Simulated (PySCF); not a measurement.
A structure optimised at B3LYP-D3(BJ)/def2-SVP, used in a PySCF frequency run:

```xyz
7

Mo     0.0000     0.0000    -0.1296
N      0.0000     0.0000    -1.8127
H      0.0000     0.0000    -2.8327
F      1.8111     0.0000     0.2916
F     -1.8111     0.0000     0.2916
Cl     0.0000    -2.2366     0.4623
Cl     0.0000     2.2366     0.4623
```
Charge 0, spin multiplicity 1.

Q: Write its SMILES, formula and point group.

A: [NH]=[Mo]([F])([F])([Cl])[Cl], Cl2F2HMoN, C2v

Q: What are its rotational constants (standard atomic weights)?

A: 2.5434, 1.1787, 1.0544 GHz
